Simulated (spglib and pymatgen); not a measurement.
Simulated powder pattern, Cu Kα1, λ = 1.54056 Å (kinematic, ideal powder, no thermal factors, no anomalous dispersion; the 14 strongest lines at most, above 1 %, up to 2θ = 90°):

```tsv
2θ (°)	I/Imax (%)
21.81	1.1
24.64	3.3
38.55	100
44.46	16
44.99	32
65.10	20
65.51	9.7
77.90	12
78.66	23
82.63	10.0
```

Question: Which structure gives this pattern?
(A) Zn8Ag5, I-43m (No. 217), a = b = c = 9.2942 Å, α = β = γ = 90.00°
(B) ZnS, P3m1 (No. 156), a = b = 3.8095 Å, c = 43.6273 Å, α = β = 90.00°, γ = 120.00°
(C) ZnAg3, I4/mmm (No. 139), a = b = 4.0268 Å, c = 8.1441 Å, α = β = γ = 90.00°

Answer: C, ZnAg3, I4/mmm (No. 139), a = b = 4.0268 Å, c = 8.1441 Å, α = β = γ = 90.00°

Other candidates: Zn8Ag5, DFT-relaxed, Materials Project mp-30361; ZnS, DFT-relaxed, Materials Project mp-557054.

The structure is the DFT-relaxed one (GGA, GGA+U or r2SCAN) of Materials Project entry mp-1187946. Worked out with spglib and pymatgen to 0.01 Å.
